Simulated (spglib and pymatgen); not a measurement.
# Ca19Ag8N7 structure problem

```cif
data_Ag32Ca76N28
_chemical_formula_sum 'Ca76 Ag32 N28'
_space_group_name_H-M_alt 'Fm-3m'
_space_group_IT_number 225
_space_group_name_Hall '-F 4 2 3'
_cell_length_a 14.58778
_cell_length_b 14.58778
_cell_length_c 14.58778
_cell_angle_alpha 90.000
_cell_angle_beta 90.000
_cell_angle_gamma 90.000
loop_
_atom_site_label
_atom_site_type_symbol
_atom_site_symmetry_multiplicity
_atom_site_Wyckoff_symbol
_atom_site_fract_x
_atom_site_fract_y
_atom_site_fract_z
_atom_site_occupancy
Ca1 Ca 48 i 0.16463 0.16463 0.50000 1
Ca2 Ca 4 b 0.50000 0.50000 0.50000 1
Ca3 Ca 24 e 0.00000 0.00000 0.16514 1
Ag1 Ag 32 f 0.17618 0.17618 0.17618 1
N1 N 4 a 0.00000 0.00000 0.00000 1
N2 N 24 e 0.00000 0.00000 0.32591 1
```

Q: Compute the powder pattern for neutron radiation (λ = 1.5401 Å).

A: Simulated powder pattern, neutron, λ = 1.5401 Å (kinematic, ideal powder, no thermal factors, coherent scattering alone; the 30 strongest lines at most, above 1 %, up to 2θ = 90°):

```csv
2θ (°),d (Å),I/Imax (%),hkl
10.49,8.422,11,(111)
12.12,7.294,15,(200)
21.07,4.211,7.7,(222)
24.38,3.647,9.8,(400)
26.61,3.347,27,(331)
29.97,2.978,4.7,(422)
31.84,2.807,23,(333)+(511)
36.93,2.431,92,(600)+(442)
39.01,2.307,6.7,(620)
40.50,2.225,16,(533)
44.75,2.023,13,(640)
47.84,1.899,8.3,(731)+(553)
51.20,1.782,5.4,(733)
53.22,1.719,100,(660)+(822)
57.87,1.592,5.4,(842)
59.36,1.555,8.1,(664)
60.47,1.529,10,(931)
63.37,1.466,18,(933)+(755)
63.72,1.459,4.8,(10 0 0)+(860)
66.54,1.404,43,(666)+(10 2 2)
68.95,1.360,11,(953)
74.67,1.270,7.1,(882)+(10 4 4)
75.99,1.251,12,(10 6 0)+(866)
76.98,1.237,12,(11 3 3)+(973)
78.61,1.216,28,(12 0 0)+(884)
82.17,1.172,5.2,(11 5 3)+(975)
83.78,1.153,5.2,(12 4 0)
87.31,1.116,13,(993)+(11 7 1)
87.62,1.112,9.6,(10 6 6)
89.86,1.090,10,(13 3 1)+(977)
```

Structure: Materials Project mp-5669, relaxed with DFT. Analysis: spglib and pymatgen, 0.01 Å.
